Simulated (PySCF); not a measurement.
PySCF job for C4H9O, SMILES C(O)CC[CH2], multiplicity 2, SMD-M06-2X/6-31G*. Coordinates come from a r2SCAN-D4/def2-SVP optimisation. The isomer is the one that the SMILES or the coordinates give; other isomers of the formula were not compared. The values are those of a single conformer.

```python
import numpy as np
from pyscf import gto, scf, dft
from pyscf.solvent import smd

mol = gto.M(
    atom='''
    C    -1.97397044    0.29416258    0.91899419
    C    -1.45808757   -0.32170302   -0.33338118
    C     0.03029636   -0.68128090   -0.28728581
    C     0.93734071    0.53783762   -0.17022805
    O     2.30844876    0.20480814   -0.18519055
    H    -1.59376814   -0.03383648    1.89246749
    H    -2.84922081    0.94914152    0.91091457
    H    -1.65217403    0.34627812   -1.19400882
    H    -2.03174250   -1.24683116   -0.56310490
    H     0.21555047   -1.35291397    0.57457353
    H     0.31930787   -1.24619615   -1.19003426
    H     0.66167510    1.12317115    0.73323124
    H     0.77325798    1.20384324   -1.03505860
    H     2.47604948   -0.35521927    0.58394933
    ''',
    basis='6-31G*',
    charge=0,
    spin=1,
    max_memory=1600,
    verbose=3,
)
mf = dft.UKS(mol, xc='m06-2x').density_fit(auxbasis='def2-universal-jkfit')
mf.grids.level = 4
mf.conv_tol = 1e-9
mf.max_cycle = 100
mf.kernel()
fine, coarse = mf.grids, dft.Grids(mol).set(level=1).build(with_non0tab=True)
for _ in range(3):  # follow internal instabilities
    mf.grids = coarse
    mo, _, stable, _ = mf.stability(return_status=True, nroots=4)
    mf.grids = fine
    if stable:
        break
    mf.kernel(mf.make_rdm1(mo, mf.mo_occ))
res = {}
for name in ['water', 'N,N-dimethylformamide', 'cyclohexanone']:
    s = mf.SMD()
    s.with_solvent.solvent, s.with_solvent.sasa_ng = name, 194
    s.kernel(mf.make_rdm1())
    res[name] = (s.e_tot, s.with_solvent.get_cds(), s.dip_moment(), s.mo_energy, s.converged)
    print(f'SMD {name}: dG(solv) = {(s.e_tot - mf.e_tot) * 627.509474:.3f} kcal/mol, of which CDS {res[name][1] * 627.509474:.3f}')
```

It prints:

```

WARN: HOMO -0.158728143406548 >= LUMO -0.158728143406549

converged SCF energy = -232.864097550468  <S^2> = 0.75509333  2S+1 = 2.0050869
<class 'pyscf.df.df_jk.DFUKS'> wavefunction is stable in the internal stability analysis
converged SCF energy = -232.871127320597  <S^2> = 0.75500076  2S+1 = 2.0049945
Dipole moment(X, Y, Z, Debye): -1.50215, -1.03936,  1.34580
SMD water: dG(solv) = -4.411 kcal/mol, of which CDS 3.304
converged SCF energy = -232.871663721705  <S^2> = 0.75500552  2S+1 = 2.0049993
Dipole moment(X, Y, Z, Debye): -1.35313, -0.94951,  1.17186
SMD N,N-dimethylformamide: dG(solv) = -4.748 kcal/mol, of which CDS -1.031
converged SCF energy = -232.871383000452  <S^2> = 0.75501115  2S+1 = 2.0050049
Dipole moment(X, Y, Z, Debye): -1.34900, -0.93702,  1.15718
SMD cyclohexanone: dG(solv) = -4.572 kcal/mol, of which CDS -1.079
```

The run converged.
